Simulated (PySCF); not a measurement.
Gas-phase reaction: 2 Si₂H₅ + 4 SiH₂F = 3 Si₂H₆ + 2 SiF₂

Computed with PySCF and rigid-rotor harmonic-oscillator thermochemistry at 1 bar. † marks an energy on the PBE0/def2-TZVP geometry and frequencies; other levels use their own. CCSD(T) freezes the core. Open shells (unrestricted): Si₂H₅ (multiplicity 2), SiH₂F (multiplicity 2); the rest are closed-shell singlets. Si₂H₅, SiH₂F: computed as isolated molecules; such fragments, hydroxides, amides, oligomers or adducts are transient or little studied in the gas. CCSD(T) isn't extrapolated to the basis-set limit.

PBE/def2-SVP gives ΔH°(298 K) = -728 kJ.

Q: What do CCSD(T)/def2-SVP†, M06-2X/def2-TZVP†, ωB97X-V/def2-TZVP† give?

A: CCSD(T)/def2-SVP†: -744 kJ; M06-2X/def2-TZVP†: -720 kJ; ωB97X-V/def2-TZVP†: -771 kJ. For scale, ΔH°(298 K) is -728 kJ at this level, -808 kJ at ωB97M-V/def2-TZVP†, and runs from -808 to -501 kJ over the 19 levels computed († marks an energy on the PBE0/def2-TZVP geometry).
